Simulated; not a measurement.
Input (r2SCAN/def2-TZVP):

Input for the program:
```yaml
crystal:
  periodic: [false, false, false]
  atoms:
    - {symbol: N, position_ang: [0.00000000, 0.00000000, 0.00000000]}
    - {symbol: O, position_ang: [0.00000000, 0.00000000, 1.11537460]}
    - {symbol: O, position_ang: [-0.00000000, -0.00000000, -1.11537460]}
basis:
  gaussian:
    orbitals: def2-TZVP
hamiltonian:
  xc: {name: r2SCAN}
total_charge: 1
relax: {f_tol: 0.003, max_steps: 100}
```

Output:

```
Functional definition: r2SCAN
integrals: 0.02 GiB planned
457 factors; their error is unknown
mean field: 0.19 GiB planned
mean field evaluation 1: about -5567.0737 eV, gradient 5.3e1 eV
mean field evaluation 2: about -5563.4398 eV, gradient 7.1e1 eV
mean field evaluation 4: about -5570.9113 eV, gradient 7.3e-1 eV
mean field evaluation 8: about -5570.9138 eV, gradient 2.2e-1 eV
mean field evaluation 16: about -5570.9139 eV, gradient 5.1e-5 eV
mean field -5570.91387621 eV, -204.7273088498 hartree, gradient 5.1e-5 eV, S^2 0.000000; 0 other end points of the search recorded, 0 dependent functions left out
the calculation of the forces begins
reference -5570.91388019 eV, -204.7273089959 hartree; 11, 11 occupied and 82, 82 virtual orbitals, 457 factors
relax step   1: F+E_penalty+E_count = -5570.91387621 eV  Δ(F+E_penalty+E_count) = +0.000e0 eV  max|allowed force component| = 3.144e-1 eV/Å  Δτ_max = 0.0000 Å  (25 SCF iters, accepted)
these checks for a lower state are left out or cut short: starts, cluster_reference, orbital_swaps, neighbouring_geometries, increment
integrals: 0.02 GiB planned
457 factors; their error is unknown
mean field: 0.19 GiB planned
mean field -5570.91467302 eV, -204.7273381320 hartree, gradient 1.4e-5 eV, S^2 0.000000; 0 other end points of the search recorded, 0 dependent functions left out
the calculation of the forces begins
reference -5570.91467700 eV, -204.7273382782 hartree; 11, 11 occupied and 82, 82 virtual orbitals, 457 factors
relax step   2: F+E_penalty+E_count = -5570.91467302 eV  Δ(F+E_penalty+E_count) = -7.968e-4 eV  max|allowed force component| = 2.264e-2 eV/Å  Δτ_max = 0.0024 Å  (31 SCF iters, accepted)
these checks for a lower state are left out or cut short: starts, cluster_reference, orbital_swaps, neighbouring_geometries, increment
integrals: 0.02 GiB planned
457 factors; their error is unknown
mean field: 0.18 GiB planned
mean field evaluation 32: about -5570.9147 eV, gradient 1.4e-5 eV
mean field -5570.91467723 eV, -204.7273382865 hartree, gradient 1.4e-5 eV, S^2 0.000000; 0 other end points of the search recorded, 0 dependent functions left out
the calculation of the forces begins
reference -5570.91468121 eV, -204.7273384327 hartree; 11, 11 occupied and 82, 82 virtual orbitals, 457 factors
relax step   3: F+E_penalty+E_count = -5570.91467723 eV  Δ(F+E_penalty+E_count) = -4.205e-6 eV  max|allowed force component| = 1.565e-4 eV/Å  Δτ_max = 0.0002 Å  (31 SCF iters, accepted)
integrals: 0.02 GiB planned
457 factors; their error is unknown
mean field: 0.18 GiB planned
mean field -5570.91467723 eV, -204.7273382865 hartree, gradient 1.4e-5 eV, S^2 0.000000; 1 other end points of the search recorded, 0 dependent functions left out
the calculation of the forces begins
reference -5570.91468121 eV, -204.7273384327 hartree; 11, 11 occupied and 82, 82 virtual orbitals, 457 factors
Total energy: -5570.91468121 eV, -204.7273384327 hartree
Atom 0 at     0.000000     0.000000    -0.000000 Å, force    -0.000000    -0.000000    -0.000000 eV/Å
Atom 1 at     0.000000    -0.000000     1.117929 Å, force     0.000000    -0.000000     0.000157 eV/Å
Atom 2 at    -0.000000     0.000000    -1.117929 Å, force    -0.000000     0.000000    -0.000157 eV/Å
Dipole moment:    -0.000000     0.000000    -0.000000 e Å
```

It need not be the lowest isomer of its formula.
